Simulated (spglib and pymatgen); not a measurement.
```cif
data_O16Rb2Ru8
_chemical_formula_sum 'Rb2 Ru8 O16'
_space_group_name_H-M_alt 'I4/m'
_space_group_IT_number 87
_space_group_name_Hall '-I 4'
_cell_length_a 9.92394
_cell_length_b 9.92394
_cell_length_c 3.15712
_cell_angle_alpha 90.000
_cell_angle_beta 90.000
_cell_angle_gamma 90.000
loop_
_atom_site_label
_atom_site_type_symbol
_atom_site_symmetry_multiplicity
_atom_site_Wyckoff_symbol
_atom_site_fract_x
_atom_site_fract_y
_atom_site_fract_z
_atom_site_occupancy
Rb1 Rb 2 a 0.00000 0.00000 0.00000 1
Ru1 Ru 8 h 0.33544 0.14879 0.00000 1
O1 O 8 h 0.29669 0.34758 0.00000 1
O2 O 8 h 0.04465 0.34399 0.00000 1
```

Problem. What layers does a cut along (110) meet, and what is the surface unit cell?

Solution. Surface mesh 3.157 Å × 7.193 Å, angle 102.7°, area 22.15 Å². The stacking repeats (up to a lateral shift) every 7.017 Å. Layers (atoms within 0.1 Å grouped), per mesh:

| layer | height (Å) | atoms | gap to next (Å) |
|---|---|---|---|
| 1 | 0.00 | Ru | 0.79 |
| 2 | 0.79 | O | 0.40 |
| 3 | 1.19 | O | 0.23 |
| 4 | 1.42 | O | 0.67 |
| 5 | 2.09 | Ru | 0.22 |
| 6 | 2.31 | Ru | 0.67 |
| 7 | 2.98 | O | 0.23 |
| 8 | 3.21 | O | 0.40 |
| 9 | 3.61 | O | 0.79 |
| 10 | 4.40 | Ru | 0.95 |
| 11 | 5.35 | O | 0.36 |
| 12 | 5.71 | Rb | 0.36 |
| 13 | 6.06 | O | 0.95 |

Coordinates from mp-1209548 of the Materials Project (computed, not measured). Analysis: spglib and pymatgen, 0.01 Å.
